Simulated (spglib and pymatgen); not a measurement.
```cif
data_Cd12Tb4
_chemical_formula_sum 'Tb4 Cd12'
_space_group_name_H-M_alt 'Cmcm'
_space_group_IT_number 63
_space_group_name_Hall '-C 2c 2'
_cell_length_a 7.11440
_cell_length_b 10.87337
_cell_length_c 4.84023
_cell_angle_alpha 90.000
_cell_angle_beta 90.000
_cell_angle_gamma 90.000
loop_
_space_group_symop_operation_xyz
  'x, y, z'
  '-x, -y, -z'
  '-x, -y, z+1/2'
  'x, y, -z+1/2'
  'x, -y, -z'
  '-x, y, z'
  '-x, y, -z+1/2'
  'x, -y, z+1/2'
  'x+1/2, y+1/2, z'
  '-x+1/2, -y+1/2, -z'
  '-x+1/2, -y+1/2, z+1/2'
  'x+1/2, y+1/2, -z+1/2'
  'x+1/2, -y+1/2, -z'
  '-x+1/2, y+1/2, z'
  '-x+1/2, y+1/2, -z+1/2'
  'x+1/2, -y+1/2, z+1/2'
loop_
_atom_site_label
_atom_site_type_symbol
_atom_site_symmetry_multiplicity
_atom_site_Wyckoff_symbol
_atom_site_fract_x
_atom_site_fract_y
_atom_site_fract_z
_atom_site_occupancy
Tb1 Tb 4 c 0.00000 0.36408 0.25000 1
Cd1 Cd 8 g 0.21426 0.09434 0.25000 1
Cd2 Cd 4 c 0.00000 0.17463 0.75000 1
```

Question: Compute the powder pattern for Co Kα radiation (λ = 1.79026 Å).

Answer: Simulated powder pattern, Co Kα, λ = 1.79026 Å (kinematic, ideal powder, no thermal factors, no anomalous dispersion; the 30 strongest lines at most, above 1 %, up to 2θ = 90°):

```csv
2θ (°),d (Å),I/Imax (%),hkl
27.58,3.756,2.9,(111)
35.00,2.977,11,(220)
38.45,2.718,20,(040)
38.93,2.686,14,(131)
41.35,2.536,100,(221)
43.42,2.420,28,(002)
44.38,2.370,20,(041)
45.45,2.317,5.7,(310)
50.99,2.080,1.4,(150)
56.94,1.878,5.6,(222)
59.37,1.808,11,(042)
60.43,1.779,7.3,(400)
64.67,1.674,4.1,(312)
67.33,1.615,8.0,(260)
67.90,1.603,5.0,(350)
68.23,1.596,1.7,(421)
71.52,1.532,4.0,(261)
73.95,1.488,4.0,(440)
76.36,1.448,3.6,(171)
76.66,1.443,2.1,(133)
77.30,1.433,7.3,(402)
77.99,1.423,5.1,(441)
78.26,1.418,16,(223)
80.36,1.387,3.6,(043)
83.58,1.343,9.0,(262)
84.11,1.336,5.6,(352)
86.32,1.309,4.7,(081)
88.25,1.286,1.6,(172)
88.96,1.278,5.7,(531)
89.83,1.268,5.2,(442)
```

Structure: Materials Project mp-570403, relaxed with DFT. Analysis: spglib and pymatgen, 0.01 Å.
